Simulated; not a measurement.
A self-consistent single point of GaH₆N₂F₃ (P1, 12 atoms in the cell) with the unnamed code.

Method of the run: PBE0, default PAW files made with PBE (plane waves; the unnamed code).

```
CELL_PARAMETERS angstrom
      5.03052    -2.01437     0.00000
      5.03052     2.01437     0.00000
     -4.85612     0.00000     5.18080
ATOMIC_POSITIONS crystal
  Ga 0.50444 0.49701 0.50111
  H  0.17301 0.17203 0.03977
  H  0.82594 0.83692 0.95574
  H  0.62670 0.02599 0.75227
  H  0.37161 0.96318 0.24220
  H  0.96805 0.37455 0.24916
  H  0.03392 0.62642 0.75522
  N  0.22544 0.22350 0.22608
  N  0.77073 0.77800 0.76757
  F  0.50574 0.50509 0.23885
  F  0.49335 0.49747 0.77030
  F  0.00108 0.99984 0.50173
```

Reference input (self-consistent single point, DFT, PBE0, plane waves, default PAW files made with PBE): basis.ecutwfc = 420 eV; kpoints.mp_grid.grid = 4 4 2; hamiltonian.xc = pbe0; hamiltonian.pseudopotentials = {kind: paw} (the program's default PAW files); scf.occupations.method = fixed. This run's input differs from it in these lines:

Input for the unnamed code:
```diff
@@ -20,3 +20,3 @@
 basis:
-  ecutwfc: 420.0
+  ecutwfc: 335.0
 kpoints:
```

The program printed (abridged):

```
   [... inner SCF lines left out ...]
SCF 1 stopped early in 3 iterations: F = -7076.235464 eV  dr2 = 1.10e-3
Functional: x = 0.75 pbe(κ = 0.804, μ = 0.2195149727645171) + 0.25 exact, c = pbe(β = 0.06672455060314922)
Exchange kernel: α = 0.2500, full range, Wigner–Seitz truncation, v(0) = 7721.9416 eV·Å³, q-mesh 4×4×2, nearest image of the exchange supercell L = 14.20 Å, …
SCF 2 stopped early in 7 iterations: F = -7076.973743 eV  dr2 = 1.22e-6
hybrid outer 1: dexx = +2.463e-2 eV, tail = 7.12e-5 eV
   [... lines left out ...]
hybrid outer 2: dexx = +1.013e-6 eV, tail = 4.31e-8 eV, Δε = 3.10e-3 eV (about 9.32e-5 eV left of the loop's levels), ΔF = 1.12e-2 eV/Å (tail 1.62e-3)
Exchange kernel: α = 0.2500, full range, Wigner–Seitz truncation, v(0) = 7721.9416 eV·Å³, q-mesh 4×4×2, nearest image of the exchange supercell L = 14.20 Å, …
SCF 4 converged in 2 iterations: F = -7076.973979 eV  dr2 = 1.90e-10
hybrid outer 3: dexx = +6.441e-10 eV, tail = 4.90e-10 eV, Δε = 9.20e-5 eV (about 1.52e-5 eV left of the loop's levels), ΔF = 1.71e-4 eV/Å (tail 1.28e-4)
hybrid SCF converged: 3 outer / 14 inner (+3 warm-up), last move |dexx| = 6.44e-10 eV, tail = 4.90e-10 eV
Stability not checked (fock_operator)
Free energy (F): -7076.973979 eV
Frozen-core exchange: fock
Internal energy: -7076.973979 eV  (E = F + TS)
E sigma→0 (E₀):  -7076.973979 eV
Fermi energy:    -1.621554 eV
--- Forces (eV/Å), atoms counted from 1 ---
  atom   1  Ga    -0.41416073     0.04476874     0.13642228
  atom   2  H     -0.47731523     0.08093918     0.87667212
  atom   3  H      0.06827991    -0.00864674    -0.66582630
  atom   4  H      0.80828536     0.98255496    -0.17381820
   [... lines left out ...]
  atom  12  F     -0.00571193     0.01420286     0.04188011
--- Stress (GPa, compression-positive) ---
       -4.667077       1.615084       1.567321
        1.615084      -3.947753      -0.550763
        1.567321      -0.550763      -4.425542
  P = ⅓ Tr σ = -4.3468 GPa (-43.468 kbar)
  The stress holds the Pulay correction. Without it, at fixed plane waves, as pw.x and ABINIT print it: P = -13.8216 GPa
```

The run converged, with 17 iterations in all over 4 SCF loops. Against the reference run the free energy goes up by 63.3 meV/atom, the pressure moves little (-4.36 to -4.35 GPa), the largest force goes from 1.958 to 1.934 eV/Å and the gap on the mesh moves little (7.894 to 7.888 eV).

The starting cell comes from a database of computed structures (which also holds hypothetical and non-ambient phases and stackings), without a prior relaxation at this level. Its atoms were displaced at random from the sites of space group no. 12. Forces in this geometry exceed 1 eV/Å. The unnamed code's pressure includes its estimate of the finite-basis (Pulay) stress. Without the estimate this run gives -13.82 GPa. The cutoff lies below the one recommended for these files.

Cost on one core of a shared machine: roughly 2 min.
